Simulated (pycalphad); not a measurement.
Source of the numbers: pycalphad with the COST 507 light-alloy database (1999); pressure 1 atm. The database dates from 1999; later assessments differ in places, in temperatures and in the compounds included. Phase fractions are per mole of atoms. Diffusion is slow at the low end, where real alloys seldom reach equilibrium.

**Question.** Give the equilibrium state of Ta-20.18Al (wt.%) at 1550 K.

**Answer.** AL3TA2_H, fraction 0.807, with 18.3 Al wt.%; AL3M_D022, fraction 0.193, with 30.9 Al wt.%.

**Question.** Give the equilibrium state of Ta-20.18Al (wt.%) at 550 K.

**Answer.** AL3TA2_L, fraction 0.807, with 18.3 Al wt.%; AL3M_D022, fraction 0.193, with 30.9 Al wt.%.

Database names, with the compositions (at.%) that they take in these runs: AL3TA2_H: Al 60 Ta 40; AL3M_D022: Al 75 Ta 25; AL3TA2_L: Al 60 Ta 40.
